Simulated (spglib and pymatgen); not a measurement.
Space group Cmcm (No. 63); a = 4.3331 Å, b = 10.4490 Å, c = 7.2948 Å, α = β = γ = 90.00°

```
atom  site  symmetry       x       y       z
----  ----  --------  ------  ------  ------
Y       4c       m2m  0.0000  0.0683  0.7500
In      8f       m..  0.0000  0.6444  0.0500
Ni      4c       m2m  0.0000  0.2122  0.2500
```

Compute the powder pattern for Cu Kα radiation (λ = 1.54184 Å).

Simulated powder pattern, Cu Kα, λ = 1.54184 Å (kinematic, ideal powder, no thermal factors, no anomalous dispersion; the 30 strongest lines at most, above 1 %, up to 2θ = 90°):

```csv
2θ (°),d (Å),I/Imax (%),hkl
16.97,5.224,9.0,(020)
22.21,4.003,6.5,(110)
33.00,2.715,43,(130)
33.23,2.696,100,(112)
34.33,2.612,16,(040)
35.28,2.544,51,(131)
36.54,2.459,26,(041)
40.94,2.205,30,(023)
41.46,2.178,42,(132)
41.69,2.167,44,(200)
42.57,2.124,20,(042)
43.55,2.078,31,(113)
50.01,1.824,8.7,(004)
55.07,1.668,8.3,(240)
56.62,1.626,14,(241)
58.75,1.572,9.2,(062)
59.85,1.545,19,(223)
61.10,1.517,13,(242)
62.39,1.488,19,(153)
66.22,1.411,21,(170)
67.08,1.395,6.9,(204)
68.45,1.371,6.6,(115)
70.73,1.332,11,(312)
71.95,1.312,5.9,(331)
73.72,1.285,11,(135)
74.49,1.274,6.2,(045)
74.60,1.272,8.9,(262)
75.94,1.253,6.6,(332)
87.37,1.116,6.7,(174)
89.19,1.098,8.1,(245)
```

The structure is the DFT-relaxed one (GGA, GGA+U or r2SCAN) of Materials Project entry mp-22056. Worked out with spglib and pymatgen to 0.01 Å.
